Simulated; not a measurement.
Some atoms of an NVE trajectory of SiC (zinc blende; 3C polytype), cell Si32C32, with the crystal as the starting point, held near 10 GPa [in the run: it stayed crystalline; mean temperature 2307 K (target 2250 K); density 3.19 g/cm³]; time step 1.0 fs, velocity Verlet. Method: PBE (plane waves, PAW). On the run's last frame a denser k-mesh moved the forces by 0.149 eV/Å rms, the static pressure by 0.07 GPa and the free energy by -55 meV/atom, which is about how far such values are converged.

```csv
atom,mass (u),x y z (Å),v (Å/fs),F (eV/Å)
Si5,28.085,1.94310 -0.40256 2.70167,0.012162 0.002110 -0.002899,1.2717 2.8583 -3.3697
C18,12.011,0.93174 5.21487 3.70626,0.001135 0.001890 -0.004579,0.7561 -0.8464 -0.4919
Si29,28.085,2.20279 4.10774 7.14849,-0.005644 -0.000417 0.012164,-0.3073 -0.6661 -2.0074
C30,12.011,3.13442 5.03948 5.81653,0.003386 0.024159 0.016180,0.7571 2.7657 1.1171
Si35,28.085,4.13053 1.86309 2.61224,-0.008450 -0.003198 0.001540,1.6963 0.9032 2.0475
C48,12.011,7.64065 3.29401 7.81111,-0.006552 -0.008224 -0.018310,-1.4180 -3.4889 0.2965
C58,12.011,5.55928 5.38304 8.02009,-0.021883 0.010134 0.001786,-2.0324 -2.0135 1.0221
C62,12.011,7.72965 5.34750 5.66912,-0.000622 0.013875 0.008850,-2.6849 0.4720 3.9266
```

Q: Give their positions one step later.

A: x' = x + vΔt + FΔt²/(2m), with 1 eV/(Å·u) = 0.0096485 Å/fs².
```json
[
 {"atom": "Si5", "x' y' z' (Å)": "1.95548 -0.39996 2.69819"},
 {"atom": "C18", "x' y' z' (Å)": "0.93318 5.21642 3.70148"},
 {"atom": "Si29", "x' y' z' (Å)": "2.19709 4.10721 7.16031"},
 {"atom": "C30", "x' y' z' (Å)": "3.13811 5.06475 5.83316"},
 {"atom": "Si35", "x' y' z' (Å)": "4.12238 1.86005 2.61413"},
 {"atom": "C48", "x' y' z' (Å)": "7.63353 3.28438 7.79292"},
 {"atom": "C58", "x' y' z' (Å)": "5.53658 5.39237 8.02228"},
 {"atom": "C62", "x' y' z' (Å)": "7.72795 5.36156 5.67955"}
]
```
